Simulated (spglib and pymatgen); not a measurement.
**BaVClO3 in Pnma**

Space group Pnma (No. 62); a = 10.653 Å, b = 5.349 Å, c = 7.544 Å, α = β = γ = 90.00°

| atom | site | symmetry | x | y | z |
|---|---|---|---|---|---|
| Ba | 4c | .m. | 0.1931 | 0.2500 | 0.0981 |
| V | 4c | .m. | 0.0393 | 0.2500 | 0.5520 |
| Cl | 4c | .m. | 0.3940 | 0.2500 | 0.4265 |
| O | 8d | 1 | 0.0935 | 0.5064 | 0.4060 |
| O | 4c | .m. | 0.1407 | 0.2500 | 0.7177 |

Problem. Do the factor-group analysis of the Γ-point phonons.

Solution. Point group mmm, 24 atoms in the primitive cell, 72 modes. Γ = 11Ag + 7B1g + 11B2g + 7B3g + 7Au + 11B1u + 7B2u + 11B3u. Acoustic: B1u + B2u + B3u. IR active: 10B1u + 6B2u + 10B3u. Raman active: 11Ag + 7B1g + 11B2g + 7B3g. Silent: 7Au. (Labels as in phonopy's character tables, standard setting.)

Problem. Which tensor components does the point group allow?

Solution. 
- Point group: mmm
- Centre of inversion: yes
- Chiral (Sohncke) group: no
- Spontaneous polarisation: forbidden
- Dielectric tensor: 3 independent; non-zero ε11, ε22, ε33
- Piezoelectric tensor: all zero
- Elastic tensor: 9 independent; non-zero C11, C12, C13, C22, C23, C33, C44, C55, C66

(Cartesian frame: a along x, b in the xy plane; Voigt indices.)

The structure is the DFT-relaxed one (GGA, GGA+U or r2SCAN) of Materials Project entry mp-559481. (spglib and pymatgen; tolerance 0.01 Å.)
